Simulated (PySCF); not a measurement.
SMILES CC[O][V](=[O])([O]CC)[O]CC (C6H15O4V), GFN2-xTB optimised geometry.

```
26

V     -0.65    -0.14     0.00
O     -1.15    -0.87    -1.24
O      0.99    -0.14     0.00
C      2.15    -0.51    -0.66
C      1.90    -0.64    -2.16
H      2.93     0.24    -0.46
H      2.48    -1.49    -0.25
H      1.66     0.34    -2.57
H      2.78    -1.04    -2.66
H      1.05    -1.31    -2.32
O     -1.20    -0.90     1.35
C     -1.76    -2.05     1.85
C     -1.33    -3.26     1.02
H     -1.43    -2.18     2.90
H     -2.86    -1.96     1.84
H     -0.25    -3.37     1.07
H     -1.81    -4.16     1.38
H     -1.61    -3.08    -0.02
O     -1.22     1.40     0.00
C     -1.84     2.38    -0.75
C     -1.42     2.28    -2.21
H     -2.93     2.26    -0.67
H     -1.57     3.37    -0.34
H     -1.61     1.26    -2.56
H     -1.97     2.99    -2.82
H     -0.35     2.48    -2.30
```

Density from B3LYP/def2-SVP (PySCF 2.14.0) at that geometry.

Minimum of the electron density along straight lines between bonded atoms, close to the bond critical point (lines longer than 1.1 times the sum of covalent radii, or with two minima, are not listed):

```tsv
bond	length / Å	ρ at the minimum / e bohr⁻³	∇²ρ there / e bohr⁻⁵	position (fraction from the first atom)
V1–O2	1.521	0.335	1.18	0.52
V1–O3	1.646	0.214	1.11	0.51
O3–C4	1.377	0.264	-0.18	0.67
C4–C5	1.529	0.248	-0.58	0.51
C4–H6	1.104	0.277	-1.03	0.63
C4–H7	1.105	0.276	-1.02	0.63
C5–H8	1.090	0.276	-1.01	0.62
C5–H9	1.087	0.276	-1.01	0.62
C5–H10	1.092	0.277	-1.03	0.63
V1–O11	1.642	0.216	1.11	0.51
O11–C12	1.376	0.265	-0.15	0.67
C12–C13	1.530	0.247	-0.58	0.51
C12–H14	1.104	0.277	-1.03	0.63
C12–H15	1.105	0.277	-1.03	0.63
C13–H16	1.091	0.275	-1.00	0.62
C13–H17	1.087	0.276	-1.01	0.62
C13–H18	1.092	0.277	-1.03	0.63
V1–O19	1.644	0.215	1.10	0.51
O19–C20	1.376	0.265	-0.16	0.67
C20–C21	1.530	0.247	-0.58	0.51
C20–H22	1.105	0.277	-1.03	0.63
C20–H23	1.104	0.277	-1.03	0.63
C21–H24	1.092	0.277	-1.03	0.63
C21–H25	1.087	0.276	-1.01	0.62
C21–H26	1.090	0.276	-1.00	0.62
```
